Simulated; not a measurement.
Related cells compared by their density of states at the Fermi level.

Cell A: Hf (hcp, P6₃/mmc), 2 atoms in the cell, k-point mesh 24×24×12 on the run's own vectors.
```yaml
crystal:
  lattice:
    - [3.20440, 0.00000, 0.00000]
    - [-1.60220, 2.77509, 0.00000]
    - [0.00000, 0.00000, 5.07218]
  atoms:
    - { symbol: Hf, position: [0.33333, 0.66667, 0.25000] }
    - { symbol: Hf, position: [0.66667, 0.33333, 0.75000] }
```

Cell B: Hf (hcp, P6₃/mmc), 2 atoms in the cell, strained: lattice held at the given values, k-point mesh 16×16×9 on the run's own vectors.
```yaml
crystal:
  lattice:
    - [3.25623, 0.00000, 0.00000]
    - [-1.62811, 2.81998, 0.00000]
    - [0.00000, 0.00000, 4.96936]
  atoms:
    - { symbol: Hf, position: [0.33333, 0.66667, 0.25000] }
    - { symbol: Hf, position: [0.66667, 0.33333, 0.75000] }
```

Cell C: Hf (fcc, Fm-3m), 1 atom in the cell; this is a cell whose start was taken from, or built on, an entry of a structure database, and that this text hasn't matched to a measured one, k-point mesh 24×24×24 on the run's own vectors.
```
Hf
1.0
    0.00000     2.24369     2.24369
    2.24369     0.00000     2.24369
    2.24369     2.24369     0.00000
Hf
1
Direct
  0.00000   0.00000   0.00000
```

Computed with an electronic-structure code (plane waves, PAW), its PAW set soft_1, cutoff 500 eV. The structures are at rest with PBE, within the held lattices; other levels are single points on them. Neutral cells; Fermi-Dirac smearing of at most 0.10 eV in the solids, energies taken to zero width. The lattices are those relaxed with PBE or held as stated, so at other levels the solids can be strained. Spin-orbit coupling is left out. A dispersion term ran beside these levels; it doesn't touch the electrons. Both spins, broadened by a Gaussian of 0.2 eV on the run's mesh.

What does r2SCAN give for the density of states at the Fermi level of each cell (states/eV per atom)?


```
system  r2SCAN
------  ------
A         0.72
B         0.70
C          1.4
```

With r2SCAN the value is lowest for B and highest for C.

The program is a code for electronic structure.
